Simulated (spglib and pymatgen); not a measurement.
```cif
data_In2Ni4Sc4
_chemical_formula_sum 'Sc4 In2 Ni4'
_space_group_name_H-M_alt 'P4/mbm'
_space_group_IT_number 127
_space_group_name_Hall '-P 4 2ab'
_cell_length_a 7.13601
_cell_length_b 7.13601
_cell_length_c 3.33039
_cell_angle_alpha 90.000
_cell_angle_beta 90.000
_cell_angle_gamma 90.000
loop_
_atom_site_label
_atom_site_type_symbol
_atom_site_symmetry_multiplicity
_atom_site_Wyckoff_symbol
_atom_site_fract_x
_atom_site_fract_y
_atom_site_fract_z
_atom_site_occupancy
Sc1 Sc 4 h 0.32808 0.17192 0.50000 1
In1 In 2 a 0.00000 0.00000 0.00000 1
Ni1 Ni 4 g 0.12163 0.37837 0.00000 1
```

Problem. Do the factor-group analysis of the Γ-point phonons.

Solution. Point group 4/mmm, 10 atoms in the primitive cell, 30 modes. Γ = 2A1g + 2A2g + 2B1g + 2B2g + 2Eg + A1u + 3A2u + 2B1u + 6Eu. Acoustic: A2u + Eu. IR active: 2A2u + 5Eu. Raman active: 2A1g + 2B1g + 2B2g + 2Eg. Silent: 2A2g + A1u + 2B1u. (Labels as in phonopy's character tables, standard setting.)

Coordinates from mp-13416 of the Materials Project (computed, not measured). By spglib and pymatgen, symprec 0.01 Å.
